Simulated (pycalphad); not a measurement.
CALPHAD calculation (pycalphad, COST 507 light-alloy database (1999)), 1 atm. The database dates from 1999; later assessments differ in places, in temperatures and in the compounds included. Diffusion is slow at the low end, where real alloys seldom reach equilibrium.

Q: How does the equilibrium phase assembly of Mg-1.541Cu-6.366Zn (wt.%) change on cooling from 1050 K to 350 K?

A: 
```tsv
T (K)	phases above	phases below
898.2	LIQUID	HCP_A3 + LIQUID
717.4	HCP_A3 + LIQUID	HCP_A3 + LAVES_C15 + LIQUID
709.5	HCP_A3 + LAVES_C15 + LIQUID	HCP_A3 + LAVES_C15
569.5	HCP_A3 + LAVES_C15	HCP_A3 + LAVES_C15 + LAVES_C36
487.6	HCP_A3 + LAVES_C15 + LAVES_C36	HCP_A3 + LAVES_C36
```
Changes were sought between steps of 20 K, so a narrower field can be missed.

Database names, with the compositions (at.%) that they take in these runs: LAVES_C15: Zn 41-45 Mg 33 Cu 22-26; LAVES_C36: Zn 50-52 Mg 33 Cu 14-17. HCP_A3 is hcp.
